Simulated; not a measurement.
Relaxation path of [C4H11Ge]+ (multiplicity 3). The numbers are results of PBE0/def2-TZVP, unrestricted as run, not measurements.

```xyz
16

C     -1.0784     1.4247     0.0637
C     -0.6376    -0.0032    -0.0483
C     -1.1489    -0.9787     0.9066
C      0.2411    -0.3802    -1.1053
Ge     2.1543    -0.1505    -0.1513
H     -2.0633     1.4763    -0.3242
H     -0.4501     2.1330    -0.5344
H     -1.0678     1.7507     1.0614
H     -0.5016    -1.8575     0.9767
H     -2.0738    -1.3291     0.5523
H     -1.2938    -0.5308     1.9096
H      0.2096    -1.4985    -1.3117
H      0.2828     0.2877    -1.9491
H      2.1914    -1.2181     0.9011
H      3.0374    -0.4152    -1.3387
H      2.1987     1.2894     0.3915
```
Charge +1, spin multiplicity 3.

Energy above the end point at the optimiser's evaluations (trial steps that it rejected included):

(evaluation, kcal/mol): (1, 26.51); (3, 8.70); (4, 7.27); (6, 2.64); (7, 1.36); (9, 0.74); (11, 0.66); (12, 0.58); (14, 0.47); (16, 0.71); (17, 0.84); (19, 0.21); (20, 0.16); (22, 0.13); (24, 0.14); (25, 0.16); (27, 0.08); (29, 0.07); (30, 0.06); (32, 0.07); (33, 4.35); (35, 0.02); (37, 0.02); (38, 0.01); (40, 0.01); (42, 0.00); (43, 0.00); (45, 0.00); (46, 0.00); (48, 0.00)

Distances along the way (Å):

```tsv
evaluation	Ge5–H12	C4–Ge5
1	2.64	2.15
10	3.51	3.54
19	3.50	3.58
29	3.49	3.58
38	3.50	3.62
48	3.48	3.63
```

Outcome: it ends as separated C4H8 + GeH3 (closest contact Ge5···H12 3.5 Å, total charge +1); saddle of order 1 or more (46i, 17i cm⁻¹; values under 40i may be noise) (C1). Which piece holds the charge and spin is not read from the run. Following the imaginary mode down leads 0.10 kcal/mol lower, to a very flat minimum (lowest mode 13 cm⁻¹; its symmetry is not resolved) (separated C4H8 + GeH3 (closest contact Ge···H 3.4 Å, total charge +1); C1). At that end: Distances between the pieces and their soft modes are only loosely converged. At this level the state lies 78.1 kcal/mol above the end found at multiplicity 1. <S²> = 2.01.
